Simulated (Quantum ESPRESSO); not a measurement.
# 1 ML Co on Au(001), 2 substrate layers: energy against a fixed spin moment

Aim: the energy of 1 ML Co on Au(001), 2 substrate layers as a function of the total spin moment of its primitive cell.

Main program and level: Quantum ESPRESSO 7.5; PBE; plane waves with GBRV 1.5 PBE potentials, no spin-orbit coupling.

**1. The starting structure**

The cell holds 3 atoms: 2 Au and 1 Co. Cell: a = 2.878 Å, b = 2.878 Å, c = 17.793 Å, α = 90.0°, β = 90.0°, γ = 90.0°. pseudomorphic film on a typed substrate lattice, hard-sphere layer spacings, unrelaxed, 14 A of vacuum. Vacuum lies along c.

Coordinates:

```
CELL_PARAMETERS angstrom
2.87792 0.00000 0.00000
0.00000 2.87792 0.00000
0.00000 0.00000 17.79264
ATOMIC_POSITIONS crystal
Au 0.00000 0.00000 0.39342
Au 0.50000 0.50000 0.50779
Co 0.00000 0.00000 0.60658
```

**2. No moment imposed**

ASE passes magmoms on as starting_magnetization. pw.x reads values of 1 or more as Bohr magnetons; where all are smaller, it reads them as fractions of the valence charge.

The input, pw.py:

```python
from ase import Atoms
from ase.calculators.espresso import Espresso, EspressoProfile

atoms = Atoms(['Au', 'Au', 'Co'],
    cell=[[2.877925, 0.0, 0.0],
         [0.0, 2.877925, 0.0],
         [0.0, 0.0, 17.792639]],
    scaled_positions=[[0.0, 0.0, 0.393421],
         [0.5, 0.5, 0.507794],
         [0.0, 0.0, 0.606579]],
    pbc=True,
    magmoms=[0.0, 0.0, 2.0])
input_data = {
    'control': {'calculation': 'scf', 'prefix': 'pwscf', 'outdir': './tmp', 'disk_io': 'nowf'},
    'system': {'ecutwfc': 40.0, 'ecutrho': 280.0, 'nbnd': 28, 'occupations': 'smearing', 'smearing': 'fd', 'degauss': 0.00734986, 'nspin': 2},
    'electrons': {'conv_thr': 6e-09, 'electron_maxstep': 150, 'mixing_beta': 0.3},
}
atoms.calc = Espresso(
    profile=EspressoProfile(command='mpirun -n 2 pw.x -nk 2', pseudo_dir='pseudo'),
    pseudopotentials={'Au': 'au_pbe_v1.uspp.F.UPF', 'Co': 'co_pbe_v1.2.uspp.F.UPF'},
    input_data=input_data,
    kpts=(10, 10, 1),
    koffset=(0, 0, 0))
atoms.get_potential_energy()
energy = atoms.calc.results['free_energy']
print(f'free energy: {energy:.6f} eV')
print('site moments (muB):', atoms.get_magnetic_moments().round(3))
```

The input, espresso.pwi:

```
&CONTROL
   calculation      = 'scf'
   outdir           = './tmp'
   prefix           = 'pwscf'
   disk_io          = 'nowf'
   pseudo_dir       = 'pseudo'
/
&SYSTEM
   nbnd             = 28
   ecutwfc          = 40.0
   ecutrho          = 280.0
   occupations      = 'smearing'
   degauss          = 0.00734986
   smearing         = 'fd'
   nspin            = 2
   starting_magnetization(1) = 0.0
   starting_magnetization(2) = 2.0
   ntyp             = 2
   nat              = 3
   ibrav            = 0
/
&ELECTRONS
   electron_maxstep = 150
   conv_thr         = 6e-09
   mixing_beta      = 0.3
/
&IONS
/
&CELL
/
&FCP
/
&RISM
/
ATOMIC_SPECIES
Au  196.966569 au_pbe_v1.uspp.F.UPF
Co  58.933194 co_pbe_v1.2.uspp.F.UPF

K_POINTS automatic
10 10 1  0 0 0

CELL_PARAMETERS angstrom
2.87792500000000 0.00000000000000 0.00000000000000
0.00000000000000 2.87792500000000 0.00000000000000
0.00000000000000 0.00000000000000 17.79263900000000

ATOMIC_POSITIONS angstrom
Au  0.0000000000 0.0000000000 6.9999978280  
Au  1.4389625000 1.4389625000 9.0349953284  
Co  0.0000000000 0.0000000000 10.7926411720
```

Launch:

```
$ OMP_NUM_THREADS=1 python3 pw.py > pw.log
```

Output:

```text
free energy: -7187.953418 eV
site moments (muB): [-0.013  0.037  2.049]

--- espresso.pwo ---
Program PWSCF v.7.5 starts

Warning: card &CELL ignored
Warning: card &FCP ignored
Warning: card &RISM ignored

     Message from routine setup:
     using ibrav=0 with symmetry is DISCOURAGED, use correct ibrav instead

     K-points division:     npool     =       2
     Subspace diagonalization in iterative solution of the eigenvalue problem:

     G-vector sticks info
     --------------------
     sticks:   dense  smooth     PW     G-vecs:    dense   smooth      PW
     Sum         665     373    121                78843    33947    6117

     Using Slab Decomposition

     bravais-lattice index     =            0
     lattice parameter (alat)  =       5.4385  a.u.
     unit-cell volume          =     994.4797 (a.u.)^3
     number of atoms/cell      =            3
     number of atomic types    =            2
     number of electrons       =        39.00
     number of Kohn-Sham states=           28
     kinetic-energy cutoff     =      40.0000  Ry
     charge density cutoff     =     280.0000  Ry
     scf convergence threshold =      6.0E-09
     mixing beta               =       0.3000
     number of iterations used =            8  plain     mixing
     Exchange-correlation= SLA  PW   PBE  PBE
                           (   1   4   3   4   0   0   0)

     celldm(1)=   5.438490  celldm(2)=   0.000000  celldm(3)=   0.000000
     celldm(4)=   0.000000  celldm(5)=   0.000000  celldm(6)=   0.000000

     crystal axes: (cart. coord. in units of alat)
               a(1) = (   1.000000   0.000000   0.000000 )
               a(2) = (   0.000000   1.000000   0.000000 )
               a(3) = (   0.000000   0.000000   6.182454 )

     reciprocal axes: (cart. coord. in units 2 pi/alat)
               b(1) = (  1.000000  0.000000  0.000000 )
               b(2) = (  0.000000  1.000000  0.000000 )
               b(3) = (  0.000000  0.000000  0.161748 )

     PseudoPot. # 1 for Au read from file:
     au_pbe_v1.uspp.F.UPF
     Pseudo is Ultrasoft + core correction, Zval = 11.0
     Generated by new atomic code, or converted to UPF format
     Using radial grid of  985 points,  7 beta functions with:
                l(1) =   0
                l(2) =   0
                l(3) =   1
                l(4) =   1
                l(5) =   2
                l(6) =   2
                l(7) =   3
     Q(r) pseudized with  6 coefficients,  rinner =    1.900   1.900   1.900
                                                       1.900   1.900   1.900
                                                       1.900

     PseudoPot. # 2 for Co read from file:
     co_pbe_v1.2.uspp.F.UPF
     Pseudo is Ultrasoft + core correction, Zval = 17.0
     Generated by new atomic code, or converted to UPF format
     Using radial grid of  863 points,  6 beta functions with:
                l(1) =   0
                l(2) =   0
                l(3) =   1
                l(4) =   1
                l(5) =   2
                l(6) =   2
     Q(r) pseudized with  8 coefficients,  rinner =    1.200   1.200   1.200
                                                       1.200   1.200

     atomic species   valence    mass     pseudopotential
     Au               11.00   196.96657     Au( 1.00)
     Co               17.00    58.93319     Co( 1.00)

     Starting magnetic structure
     atomic species   magnetization
     Au              0.000
     Co              0.118

      8 Sym. Ops. (no inversion) found

   Cartesian axes

     site n.     atom                  positions (alat units)
         1        Au     tau(   1) = (   0.0000000   0.0000000   2.4323072  )
         2        Au     tau(   2) = (   0.5000000   0.5000000   3.1394131  )
         3        Co     tau(   3) = (   0.0000000   0.0000000   3.7501468  )

     number of k points=    21  Fermi-Dirac smearing, width (Ry)=  0.0073
                       cart. coord. in units 2pi/alat
        k(    1) = (   0.0000000   0.0000000   0.0000000), wk =   0.0100000
        k(    2) = (   0.0000000   0.1000000   0.0000000), wk =   0.0400000
        k(    3) = (   0.0000000   0.2000000   0.0000000), wk =   0.0400000
        k(    4) = (   0.0000000   0.3000000   0.0000000), wk =   0.0400000
        k(    5) = (   0.0000000   0.4000000   0.0000000), wk =   0.0400000
        [... 16 further k-points ...]

     Dense  grid:    78843 G-vectors     FFT dimensions: (  30,  30, 180)

     Smooth grid:    33947 G-vectors     FFT dimensions: (  24,  24, 135)

     Check: negative core charge=   -0.000007
     Generating pointlists ...
     new r_m :   0.3854 (alat units)  2.0961 (a.u.) for type    1
     new r_m :   0.3854 (alat units)  2.0961 (a.u.) for type    2

     Initial potential from superposition of free atoms

     starting charge      37.9997, renormalised to      39.0000

     negative rho (up, down):  4.514E-05 3.617E-05
     Starting wfcs are   31 randomized atomic wfcs

     Self-consistent Calculation

     iteration #  1     ecut=    40.00 Ry     beta= 0.30
     Davidson diagonalization with overlap
     ethr =  1.00E-02,  avg # of iterations =  7.7

     total energy              =    -402.30769019 Ry
     estimated scf accuracy    <     269.70422741 Ry

     total magnetization       =     0.22 Bohr mag/cell
     absolute magnetization    =     0.28 Bohr mag/cell

     iteration #  2     ecut=    40.00 Ry     beta= 0.30
     Davidson diagonalization with overlap
     c_bands:  3 eigenvalues not converged
     c_bands:  1 eigenvalues not converged
     c_bands:  1 eigenvalues not converged
     ethr =  1.00E-02,  avg # of iterations = 19.0

     negative rho (up, down):  3.296E-07 8.803E-08

     total energy              =    -478.31895616 Ry
     estimated scf accuracy    <    1588.79265780 Ry

     total magnetization       =     0.01 Bohr mag/cell
     absolute magnetization    =     0.03 Bohr mag/cell

     iteration #  3     ecut=    40.00 Ry     beta= 0.30
     Davidson diagonalization with overlap
     ethr =  1.00E-02,  avg # of iterations =  8.1

     negative rho (up, down):  2.901E-06 1.208E-06

     total energy              =    -527.87902051 Ry
     estimated scf accuracy    <     168.57238512 Ry

     total magnetization       =     0.02 Bohr mag/cell
     absolute magnetization    =     0.05 Bohr mag/cell

     [... further iterations left out ...]

     iteration # 27     ecut=    40.00 Ry     beta= 0.30
     Davidson diagonalization with overlap
     ethr =  1.93E-09,  avg # of iterations =  2.0

     negative rho (up, down):  5.360E-05 2.665E-05

     total energy              =    -528.30487805 Ry
     estimated scf accuracy    <       0.00000007 Ry

     total magnetization       =     1.99 Bohr mag/cell
     absolute magnetization    =     2.26 Bohr mag/cell

     iteration # 28     ecut=    40.00 Ry     beta= 0.30
     Davidson diagonalization with overlap
     ethr =  1.85E-10,  avg # of iterations =  2.9

     negative rho (up, down):  5.435E-05 2.698E-05

     total energy              =    -528.30487806 Ry
     estimated scf accuracy    <       0.00000004 Ry

     total magnetization       =     1.99 Bohr mag/cell
     absolute magnetization    =     2.26 Bohr mag/cell

     iteration # 29     ecut=    40.00 Ry     beta= 0.30
     Davidson diagonalization with overlap
     ethr =  1.05E-10,  avg # of iterations =  2.0

     negative rho (up, down):  5.463E-05 2.731E-05

     total energy              =    -528.30487809 Ry
     estimated scf accuracy    <          9.5E-09 Ry

     total magnetization       =     1.99 Bohr mag/cell
     absolute magnetization    =     2.26 Bohr mag/cell

     iteration # 30     ecut=    40.00 Ry     beta= 0.30
     Davidson diagonalization with overlap
     ethr =  2.45E-11,  avg # of iterations =  2.1

     negative rho (up, down):  5.484E-05 2.743E-05

     Magnetic moment per site  (integrated on atomic sphere of radius R)
     atom   1 (R=0.385)  charge=  8.8093  magn= -0.0131
     atom   2 (R=0.385)  charge=  8.8474  magn=  0.0371
     atom   3 (R=0.385)  charge= 15.6580  magn=  2.0494

     End of self-consistent calculation

     [... lines left out ...]
     the Fermi energy is     1.6943 ev

!    total energy              =    -528.30487809 Ry
     estimated scf accuracy    <          4.0E-09 Ry
     smearing contrib. (-TS)   =      -0.00848029 Ry
     internal energy E=F+TS    =    -528.29639780 Ry

     The total energy is F=E-TS. E is the sum of the following terms:
     one-electron contribution =   -1900.86435470 Ry
     hartree contribution      =     967.48100069 Ry
     xc contribution           =    -156.98444585 Ry
     ewald contribution        =     562.07140206 Ry

     total magnetization       =     1.99 Bohr mag/cell
     absolute magnetization    =     2.26 Bohr mag/cell

     convergence has been achieved in  30 iterations

=------------------------------------------------------------------------------=
   JOB DONE.
=------------------------------------------------------------------------------=
```

Wall time 2.4 min (2 MPI ranks of Arm Neoverse V2, shared host); peak memory 0.79 GiB.

Spin moment in the atom's sphere by atom:

```csv
atom,spin moment in the atom's sphere (μB)
Au1,-0.01
Au2,0.04
Co3,2.05
```

This step gave:

```yaml
smearing_term_ts: 0.1154 eV
magnetization: 1.986 μB
absolute_magnetization: 2.26 μB
final_state: ferromagnetic
```

**3. Moment fixed at 0 μB**

The two spin channels are filled to separate Fermi energies, so that the total moment meets the target. Half of the up one less the down one is the slope dE/dM.

Edit pw.py of step 2 so:

```diff
@@ -11,6 +11,6 @@
     pbc=True,
-    magmoms=[0.0, 0.0, 2.0])
+    magmoms=[0.0, 0.0, 0.1])
 input_data = {
     'control': {'calculation': 'scf', 'prefix': 'pwscf', 'outdir': './tmp', 'disk_io': 'nowf'},
-    'system': {'ecutwfc': 40.0, 'ecutrho': 280.0, 'nbnd': 28, 'occupations': 'smearing', 'smearing': 'fd', 'degauss': 0.00734986, 'nspin': 2},
+    'system': {'ecutwfc': 40.0, 'ecutrho': 280.0, 'nbnd': 29, 'occupations': 'smearing', 'smearing': 'fd', 'degauss': 0.00734986, 'nspin': 2, 'tot_magnetization': 0.0},
     'electrons': {'conv_thr': 6e-09, 'electron_maxstep': 150, 'mixing_beta': 0.3},
```

Edit espresso.pwi of step 2 so:

```diff
@@ -8,3 +8,4 @@
 &SYSTEM
-   nbnd             = 28
+   nbnd             = 29
+   tot_magnetization = 0.0
    ecutwfc          = 40.0
@@ -16,3 +17,3 @@
    starting_magnetization(1) = 0.0
-   starting_magnetization(2) = 2.0
+   starting_magnetization(2) = 0.1
    ntyp             = 2
```

Launch:

```
$ OMP_NUM_THREADS=1 python3 pw.py > pw.log
```

Output:

```text
     [... lines left out ...]
free energy: -7187.366782 eV
site moments (muB): [-0.  0.  0.]
--- espresso.pwo ---
Program PWSCF v.7.5 starts
     [... lines left out ...]
     number of atoms/cell      =            3
     [... lines left out ...]
     number of electrons       =        39.00 (up:  19.50, down:  19.50)
     number of Kohn-Sham states=           29
     kinetic-energy cutoff     =      40.0000  Ry
     charge density cutoff     =     280.0000  Ry
     scf convergence threshold =      6.0E-09
     [... lines left out ...]
      8 Sym. Ops. (no inversion) found
     [... lines left out ...]
     number of k points=    21  Fermi-Dirac smearing, width (Ry)=  0.0073
     [... lines left out ...]
     iteration # 49     ecut=    40.00 Ry     beta= 0.30
     [... lines left out ...]
     Magnetic moment per site  (integrated on atomic sphere of radius R)
     atom   1 (R=0.385)  charge=  8.8094  magn= -0.0000
     atom   2 (R=0.385)  charge=  8.8358  magn=  0.0000
     atom   3 (R=0.385)  charge= 15.7151  magn=  0.0002
     [... lines left out ...]
     the spin up/dw Fermi energies are     1.5671    1.5673 ev
!    total energy              =    -528.26176118 Ry
     estimated scf accuracy    <          5.5E-09 Ry
     smearing contrib. (-TS)   =      -0.01846393 Ry
     [... lines left out ...]
     total magnetization       =    -0.00 Bohr mag/cell
     absolute magnetization    =     0.00 Bohr mag/cell
     convergence has been achieved in  49 iterations
```

Elapsed: 3.6 min, on 2 MPI ranks; peak memory 0.79 GiB; 7.2 min of CPU time.

Numbers from this step:

| Property | Result |
| --- | --- |
| magnetization | 0 μB |
| absolute magnetization | 0 μB |
| half the difference of the two Fermi energies | -0.1 meV |
| largest moment | 0 μB |

**4. Moment fixed at 0.268 μB**

Edit pw.py of step 3 so:

```diff
@@ -11,6 +11,6 @@
     pbc=True,
-    magmoms=[0.0, 0.0, 0.1])
+    magmoms=[0.0, 0.0, 0.268])
 input_data = {
     'control': {'calculation': 'scf', 'prefix': 'pwscf', 'outdir': './tmp', 'disk_io': 'nowf'},
-    'system': {'ecutwfc': 40.0, 'ecutrho': 280.0, 'nbnd': 29, 'occupations': 'smearing', 'smearing': 'fd', 'degauss': 0.00734986, 'nspin': 2, 'tot_magnetization': 0.0},
+    'system': {'ecutwfc': 40.0, 'ecutrho': 280.0, 'nbnd': 29, 'occupations': 'smearing', 'smearing': 'fd', 'degauss': 0.00734986, 'nspin': 2, 'tot_magnetization': 0.268},
     'electrons': {'conv_thr': 6e-09, 'electron_maxstep': 150, 'mixing_beta': 0.3},
```

Launch:

```
$ OMP_NUM_THREADS=1 python3 pw.py > pw.log
```

Output:

```text
     [... lines left out ...]
free energy: -7187.401225 eV
site moments (muB): [-0.028 -0.031  0.468]
--- espresso.pwo ---
Program PWSCF v.7.5 starts
     [... lines left out ...]
     number of atoms/cell      =            3
     [... lines left out ...]
     number of electrons       =        39.00 (up:  19.63, down:  19.37)
     number of Kohn-Sham states=           29
     kinetic-energy cutoff     =      40.0000  Ry
     charge density cutoff     =     280.0000  Ry
     scf convergence threshold =      6.0E-09
     [... lines left out ...]
      8 Sym. Ops. (no inversion) found
     [... lines left out ...]
     number of k points=    21  Fermi-Dirac smearing, width (Ry)=  0.0073
     [... lines left out ...]
     iteration # 30     ecut=    40.00 Ry     beta= 0.30
     [... lines left out ...]
     Magnetic moment per site  (integrated on atomic sphere of radius R)
     atom   1 (R=0.385)  charge=  8.8089  magn= -0.0277
     atom   2 (R=0.385)  charge=  8.8383  magn= -0.0309
     atom   3 (R=0.385)  charge= 15.7101  magn=  0.4679
     [... lines left out ...]
     the spin up/dw Fermi energies are     1.3987    1.7501 ev
!    total energy              =    -528.26429267 Ry
     estimated scf accuracy    <          1.8E-09 Ry
     smearing contrib. (-TS)   =      -0.01529906 Ry
     [... lines left out ...]
     total magnetization       =     0.27 Bohr mag/cell
     absolute magnetization    =     0.83 Bohr mag/cell
     convergence has been achieved in  30 iterations
```

The job ended after 2.5 min (2 MPI ranks; peak memory 0.79 GiB).

Spin moment in the atom's sphere by atom:

```
atom  spin moment in the atom's sphere (μB)
 Au1                                 -0.028
 Au2                                 -0.031
 Co3                                  0.468
```

Read from the output:

```yaml
magnetization: 0.268 μB
absolute_magnetization: 0.834 μB
half_the_difference_of_the_two_fermi_energies: -175.7 meV
```

**5. Moment fixed at 0.536 μB**

Edit pw.py of step 4 so:

```diff
@@ -11,6 +11,6 @@
     pbc=True,
-    magmoms=[0.0, 0.0, 0.268])
+    magmoms=[0.0, 0.0, 0.536])
 input_data = {
     'control': {'calculation': 'scf', 'prefix': 'pwscf', 'outdir': './tmp', 'disk_io': 'nowf'},
-    'system': {'ecutwfc': 40.0, 'ecutrho': 280.0, 'nbnd': 29, 'occupations': 'smearing', 'smearing': 'fd', 'degauss': 0.00734986, 'nspin': 2, 'tot_magnetization': 0.268},
+    'system': {'ecutwfc': 40.0, 'ecutrho': 280.0, 'nbnd': 29, 'occupations': 'smearing', 'smearing': 'fd', 'degauss': 0.00734986, 'nspin': 2, 'tot_magnetization': 0.536},
     'electrons': {'conv_thr': 6e-09, 'electron_maxstep': 150, 'mixing_beta': 0.3},
```

Launch:

```
$ OMP_NUM_THREADS=1 python3 pw.py > pw.log
```

Output:

```text
     [... lines left out ...]
free energy: -7187.466510 eV
site moments (muB): [-0.05  -0.05   0.856]
--- espresso.pwo ---
Program PWSCF v.7.5 starts
     [... lines left out ...]
     number of atoms/cell      =            3
     [... lines left out ...]
     number of electrons       =        39.00 (up:  19.77, down:  19.23)
     number of Kohn-Sham states=           29
     kinetic-energy cutoff     =      40.0000  Ry
     charge density cutoff     =     280.0000  Ry
     scf convergence threshold =      6.0E-09
     [... lines left out ...]
      8 Sym. Ops. (no inversion) found
     [... lines left out ...]
     number of k points=    21  Fermi-Dirac smearing, width (Ry)=  0.0073
     [... lines left out ...]
     iteration # 31     ecut=    40.00 Ry     beta= 0.30
     [... lines left out ...]
     Magnetic moment per site  (integrated on atomic sphere of radius R)
     atom   1 (R=0.385)  charge=  8.8081  magn= -0.0497
     atom   2 (R=0.385)  charge=  8.8396  magn= -0.0505
     atom   3 (R=0.385)  charge= 15.7063  magn=  0.8558
     [... lines left out ...]
     the spin up/dw Fermi energies are     1.2405    1.8577 ev
!    total energy              =    -528.26909103 Ry
     estimated scf accuracy    <          2.6E-09 Ry
     smearing contrib. (-TS)   =      -0.01415414 Ry
     [... lines left out ...]
     total magnetization       =     0.54 Bohr mag/cell
     absolute magnetization    =     1.24 Bohr mag/cell
     convergence has been achieved in  31 iterations
```

Wall time 2.5 min (2 MPI ranks); peak memory 0.79 GiB.

This step gave:

| Property | Result |
| --- | --- |
| magnetization | 0.536 μB |
| absolute magnetization | 1.24 μB |
| half the difference of the two Fermi energies | -308.6 meV |
| largest moment | 0.8558 μB |

(Part 1 of 2 ends here.)

[Logs and program files are shortened in this print: banners, set-up blocks, solver, clock and traceback lines can be left out without a mark of their own.]

[Logs are printed without paths, hosts, clocks, repeated set-up lines and the standing remarks that a program may print on its own settings, such as how far it seeks lower states.]

[Hosts, paths, dates, database ids (printed as entryN), source tags and the programs' standing remarks are cut or masked in the printed files.]

[Where a cell is said to come from a database of computed structures, the database is the Materials Project.]
